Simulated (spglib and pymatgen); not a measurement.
```cif
data_Gd4Ge4Sn4
_chemical_formula_sum 'Gd4 Sn4 Ge4'
_space_group_name_H-M_alt 'Cmcm'
_space_group_IT_number 63
_space_group_name_Hall '-C 2c 2'
_cell_length_a 4.26484
_cell_length_b 16.99313
_cell_length_c 4.04124
_cell_angle_alpha 90.000
_cell_angle_beta 90.000
_cell_angle_gamma 90.000
loop_
_atom_site_label
_atom_site_type_symbol
_atom_site_symmetry_multiplicity
_atom_site_Wyckoff_symbol
_atom_site_fract_x
_atom_site_fract_y
_atom_site_fract_z
_atom_site_occupancy
Gd1 Gd 4 c 0.00000 0.40374 0.25000 1
Sn1 Sn 4 c 0.00000 0.24168 0.75000 1
Ge1 Ge 4 c 0.00000 0.04849 0.25000 1
```

### Question
Which lines does a powder of this crystal give with Ag Kα radiation (λ = 0.560885 Å)?

### Answer
Simulated powder pattern, Ag Kα, λ = 0.560885 Å (kinematic, ideal powder, no thermal factors, no anomalous dispersion; the 30 strongest lines at most, above 1 %, up to 2θ = 30°):

| 2θ (°) | d (Å) | I/Imax (%) | hkl |
|---|---|---|---|
| 7.77 | 4.137 | 3.3 | (110) |
| 8.81 | 3.649 | 14 | (021) |
| 9.44 | 3.407 | 3.8 | (130) |
| 11.37 | 2.832 | 21 | (060) |
| 12.11 | 2.658 | 17 | (150) |
| 12.36 | 2.605 | 100 | (131) |
| 13.89 | 2.319 | 4.1 | (061) |
| 15.11 | 2.132 | 17 | (200) |
| 15.96 | 2.021 | 15 | (002) |
| 17.16 | 1.880 | 12 | (081) |
| 17.52 | 1.841 | 4.9 | (221) |
| 18.70 | 1.726 | 2.2 | (190) |
| 18.95 | 1.704 | 11 | (260) |
| 19.63 | 1.645 | 9.6 | (062) |
| 20.08 | 1.609 | 8.9 | (152) |
| 20.35 | 1.588 | 8.8 | (191) |
| 20.58 | 1.570 | 2.8 | (261) |
| 22.05 | 1.467 | 11 | (202) |
| 22.27 | 1.452 | 7.3 | (1 11 0) |
| 22.94 | 1.410 | 10 | (281) |
| 23.68 | 1.367 | 2.9 | (1 11 1) |
| 24.69 | 1.312 | 2.4 | (350) |
| 24.82 | 1.305 | 14 | (331) |
| 24.87 | 1.302 | 9.3 | (262) |
| 25.87 | 1.253 | 12 | (133) |
| 27.51 | 1.179 | 7.5 | (1 11 2) |
| 27.92 | 1.162 | 3.3 | (0 14 1) |
| 28.54 | 1.138 | 2.6 | (083) |
| 29.54 | 1.100 | 2.7 | (352)+(243) |
| 29.73 | 1.093 | 2.7 | (391) |

The structure is the DFT-relaxed one (GGA, GGA+U or r2SCAN) of Materials Project entry mp-1206580. Worked out with spglib and pymatgen to 0.01 Å.
